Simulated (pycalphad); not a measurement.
Effect of Ti content in Nb-Ti

Computed with pycalphad from the COST 507 light-alloy database (1999), at 1 atm. The data set is of 1999 and partly superseded. Amounts are mole fractions of atoms. Diffusion is slow at the low end, where real alloys seldom reach equilibrium.

```
alloy                liquidus (°C)  first solid  solidus (°C)  phases at 427 °C
-------------------  -------------  -----------  ------------  ----------------
Nb-0.09282Ti (wt.%)           2475          bcc          2473          bcc 1.00
Nb-0.3774Ti (wt.%)            2470          bcc          2463          bcc 1.00
Nb-0.5646Ti (wt.%)            2466          bcc          2457          bcc 1.00
Nb-0.7576Ti (wt.%)            2462          bcc          2450          bcc 1.00
Nb-1.14Ti (wt.%)              2455          bcc          2437          bcc 1.00
```
